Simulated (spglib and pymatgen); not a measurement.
Space group P6₃/mmc (No. 194); a = 2.9988 Å, b = 2.9988 Å, c = 10.6790 Å, α = 90.00°, β = 90.00°, γ = 120.00°

| atom | site | symmetry | x | y | z |
|---|---|---|---|---|---|
| Na | 2d | -6m2 | 0.6667 | 0.3333 | 0.2500 |
| Ni | 2a | -3m. | 0.0000 | 0.0000 | 0.0000 |
| O | 4f | 3m. | 0.3333 | 0.6667 | 0.0971 |

All Ni atoms are moved by 0.15 Å along [111], the rest is kept.

Task: What space group results, and how do the sites split?

Result: Monoclinic, point group m (order 2, from 24), Pearson symbol mS16. Sites in one of the equivalent settings:

Space group Cc (No. 9); a = 2.999 Å, b = 5.194 Å, c = 10.679 Å, α = 90.00°, β = 90.00°, γ = 90.00°

```tsv
atom	site	symmetry	x	y	z
Na	4a	1	0.0000	0.3333	0.2500
Ni	4a	1	0.0135	0.0000	0.0135
O	4a	1	0.0000	0.6667	0.4029
O	4a	1	0.0000	0.6667	0.0971
```

The structure is the DFT-relaxed one (GGA, GGA+U or r2SCAN) of Materials Project entry mp-971634. Analysis: spglib and pymatgen, 0.01 Å.
